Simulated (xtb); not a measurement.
H₄Al₂Cl₂, singlet, from a rough starting geometry (GFN-xTB shapes and energies of metal compounds can be far from the true ones); GFN2-xTB in xtb.

The xtb input:
```
$ xtb mol.xyz --gfn 2 --opt vtight --json

# file mol.xyz
8

Al     1.51980146    -0.01048783    -0.00433156
Al    -1.55266188     0.00570251     0.03775438
Cl     0.00671824     1.57945845     0.00945437
H      2.22873569    -0.03563377     1.42101835
H      2.23989385     0.00174064    -1.33161048
Cl    -0.04166503    -1.55782111    -0.05284043
H     -2.23649647     0.00077563     1.36258747
H     -2.26108839     0.04677363    -1.32980417
```

**Question.** Write the output that xtb gives for this input, abridged.

**Answer.** 
```
   ID    Z sym.   atoms
    1   13 Al     1, 2
    2   17 Cl     3, 6
    3    1 H      4, 5, 7, 8

           -------------------------------------------------
          |                Calculation Setup                |
           -------------------------------------------------

molecular fragmentation (1/2 indicates fragments):
11111112
# atoms in fragment 1/2:     7     1
 fragment masses (1/2) :      127.89        1.01
CMA distance (Bohr)    :   4.965
constraining FC (au)   :  0.0500

           -------------------------------------------------
          |                 G F N 2 - x T B                 |
           -------------------------------------------------

          ...................................................
          :                      SETUP                      :
          :.................................................:
          :  # basis functions                  44          :
          :  # atomic orbitals                  40          :
          :  # shells                           16          :
          :  # electrons                        24          :
          :  max. iterations                   250          :
          :  Hamiltonian                  GFN2-xTB          :
          :  restarted?                      false          :
          :  GBSA solvation                  false          :
          :  PC potential                    false          :
          :  electronic temp.          300.0000000     K    :
          :  accuracy                    1.0000000          :
          :  -> integral cutoff          0.2500000E+02      :
          :  -> integral neglect         0.1000000E-07      :
          :  -> SCF convergence          0.1000000E-05 Eh   :
          :  -> wf. convergence          0.1000000E-03 e    :
          :  Broyden damping             0.4000000          :
          :  net charge                          0          :
          :  unpaired electrons                  0          :
          ...................................................

 iter      E             dE          RMSdq      gap      omega  full diag
   1    -13.3945822 -0.133946E+02  0.207E+01    6.29       0.0  T
   2    -13.4961079 -0.101526E+00  0.147E+01    5.77       1.0  T
   3    -13.4541316  0.419763E-01  0.550E+00    5.61       1.0  T
   4    -13.5239124 -0.697808E-01  0.130E+00    6.18       1.0  T
   5    -13.5252853 -0.137289E-02  0.546E-01    6.09       1.0  T
   6    -13.5254807 -0.195456E-03  0.212E-01    6.04       1.0  T
   7    -13.5255450 -0.642860E-04  0.110E-01    6.03       1.0  T
   8    -13.5255583 -0.133224E-04  0.367E-02    6.03       1.0  T
   9    -13.5255615 -0.319755E-05  0.193E-02    6.03       1.8  T
  10    -13.5255619 -0.320143E-06  0.128E-02    6.03       2.8  T
  11    -13.5255623 -0.412737E-06  0.415E-03    6.03       8.5  T
  12    -13.5255623 -0.240833E-07  0.821E-04    6.03      43.0  T
  13    -13.5255623 -0.183958E-09  0.623E-04    6.03      56.7  T

   *** convergence criteria satisfied after 13 iterations ***

         :::::::::::::::::::::::::::::::::::::::::::::::::::::
         ::                     SUMMARY                     ::
         :::::::::::::::::::::::::::::::::::::::::::::::::::::
         :: total energy             -13.481547870879 Eh    ::
         :: gradient norm              0.027144608183 Eh/a0 ::
         :: HOMO-LUMO gap              6.030770549143 eV    ::
         ::.................................................::
         :: SCC energy               -13.525558737647 Eh    ::
         :: -> isotropic ES            0.063667985154 Eh    ::
         :: -> anisotropic ES          0.007140595573 Eh    ::
         :: -> anisotropic XC         -0.005609684576 Eh    ::
         :: -> dispersion             -0.007201106606 Eh    ::
         :: repulsion energy           0.044010866768 Eh    ::
         :: add. restraining           0.000000000000 Eh    ::
         :: total charge              -0.000000000000 e     ::
[...]
 * total energy  :   -13.4815479 Eh     change       -0.9405756E-09 Eh
 * total energy  :   -13.4823994 Eh     change       -0.8515033E-03 Eh
 * total energy  :   -13.4828737 Eh     change       -0.4743242E-03 Eh
 * total energy  :   -13.4831100 Eh     change       -0.2362732E-03 Eh
 * total energy  :   -13.4831110 Eh     change       -0.1028126E-05 Eh
 * total energy  :   -13.4831205 Eh     change       -0.9453506E-05 Eh
 * total energy  :   -13.4831216 Eh     change       -0.1143879E-05 Eh
 * total energy  :   -13.4831225 Eh     change       -0.9417401E-06 Eh
 * total energy  :   -13.4831230 Eh     change       -0.4803717E-06 Eh
 * total energy  :   -13.4831233 Eh     change       -0.2492154E-06 Eh
 * total energy  :   -13.4831234 Eh     change       -0.1295194E-06 Eh
 * total energy  :   -13.4831235 Eh     change       -0.6640797E-07 Eh
   *** GEOMETRY OPTIMIZATION CONVERGED AFTER 12 ITERATIONS ***
         :: total energy             -13.483123465330 Eh    ::
[...]
         8        2.0000           -0.4715184             -12.8307
         9        2.0000           -0.4702488             -12.7961
        10        2.0000           -0.4601668             -12.5218
        11        2.0000           -0.4228400             -11.5061
        12        2.0000           -0.4148898             -11.2897 (HOMO)
        13                         -0.1935642              -5.2671 (LUMO)
        14                         -0.1912285              -5.2036
        15                         -0.1815645              -4.9406
        16                         -0.1732377              -4.7140
        17                         -0.1652372              -4.4963
        18                         -0.1355549              -3.6886
        19                         -0.1122126              -3.0535
        20                         -0.0998588              -2.7173
        21                         -0.0971845              -2.6445
        22                         -0.0870558              -2.3689
        23                         -0.0509490              -1.3864
       ...                                ...                  ...
        40                          1.1382376              30.9730
      -------------------------------------------------------------
                  HL-Gap            0.2213257 Eh            6.0226 eV
             Fermi-level           -0.3042270 Eh           -8.2784 eV

     #   Z          covCN         q      C6AA      α(0)
     1  13 Al       3.649     0.376    93.193    19.672
     2  13 Al       3.649     0.376    93.194    19.672
     3  17 Cl       1.561    -0.057   100.964    15.373
     4   1 H        0.883    -0.160     8.228     4.490
     5   1 H        0.883    -0.160     8.233     4.491
     6  17 Cl       1.561    -0.057   100.964    15.373
     7   1 H        0.883    -0.160     8.228     4.490
     8   1 H        0.883    -0.160     8.232     4.491

 Mol. C6AA /au·bohr⁶  :       2533.334762
 Mol. C8AA /au·bohr⁸  :     125707.530710
 Mol. α(0) /au        :         88.051914

Wiberg/Mayer (AO) data.
largest (>0.10) Wiberg bond orders for each atom

 ---------------------------------------------------------------------------
     #   Z sym  total        # sym  WBO       # sym  WBO       # sym  WBO
 ---------------------------------------------------------------------------
     1  13 Al   3.414 --     4 H    0.888     5 H    0.888     3 Cl   0.751
                             6 Cl   0.751     2 Al   0.131
     2  13 Al   3.414 --     7 H    0.888     8 H    0.888     6 Cl   0.751
                             3 Cl   0.751     1 Al   0.131
     3  17 Cl   1.604 --     1 Al   0.751     2 Al   0.751
     4   1 H    0.975 --     1 Al   0.888
     5   1 H    0.974 --     1 Al   0.888
     6  17 Cl   1.604 --     2 Al   0.751     1 Al   0.751
     7   1 H    0.975 --     2 Al   0.888
     8   1 H    0.974 --     2 Al   0.888
 ---------------------------------------------------------------------------

Topologies differ in total number of bonds
Writing topology from bond orders to xtbtopo.mol

molecular dipole:
                 x           y           z       tot (Debye)
 q only:       -0.000      -0.000      -0.000
   full:       -0.000      -0.000      -0.000       0.001
molecular quadrupole (traceless):
                xx          xy          yy          xz          yz          zz
 q only:       -2.459       0.059       3.719      -0.002       0.094      -1.259
  q+dip:       -4.534       0.069       2.726      -0.014       0.017       1.809
   full:       -0.292       0.068       6.752       0.017       0.249      -6.460

optimized geometry written to: xtbopt.xyz

           -------------------------------------------------
          | TOTAL ENERGY              -13.483123465330 Eh   |
          | GRADIENT NORM               0.000028033309 Eh/α |
          | HOMO-LUMO GAP               6.022577610639 eV   |
           -------------------------------------------------
```
